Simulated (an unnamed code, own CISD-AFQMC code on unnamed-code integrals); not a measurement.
CH3N, SMILES `C=N` (lower singlet) (charge 0, multiplicity 1). This singlet lies 3.00 eV below the relaxed triplet at the level composite: frozen-core CCSD(T) with HF/cc-pVQZ and the correlation energy extrapolated as X^-3 from cc-pVTZ and cc-pVQZ, plus CCSDT(Q) minus CCSD(T) in cc-pVDZ // B3LYP-D3(BJ)/def2-TZVP (unnamed code).

Cartesian coordinates (Å):
SMILES: C=N
```xyz
5

C     -0.3845     0.0652     0.0405
N      0.8224     0.4373     0.0197
H     -0.7265    -0.9620    -0.1230
H     -1.1608     0.8060     0.2340
H      1.4494    -0.3465    -0.1712
```
Charge 0, multiplicity 1.

Frozen-core energies in cc-pVDZ from the unnamed code at a geometry from B3LYP-D3(BJ)/def2-TZVP; the HF reference has <S^2> = 0.00 and the T1 diagnostic is 0.012.

```tsv
level	energy (Ha)
HF	-94.03930
MP2	-94.34020
CCSD	-94.36360
CCSD(T)	-94.37400
```

Problem. Estimate the energies of CCSDT, CCSDT(Q), phaseless AFQMC, CISD trial (own CISD-AFQMC code on the unnamed code integrals; ±0.32 mHa) and CCSDTQ, and give each level's difference from CCSDTQ.

Solution. 
```csv
level,energy (Ha),difference from CCSDTQ (mHa)
MP2,-94.34020,35.06
CCSD,-94.36360,11.66
CCSD(T),-94.37400,1.26
CCSDT,-94.37446,0.80
CCSDT(Q),-94.37535,-0.09
"phaseless AFQMC, CISD trial (own CISD-AFQMC code on the unnamed code integrals; ±0.32 mHa)",-94.37401,1.25
CCSDTQ,-94.37526,0.00
```
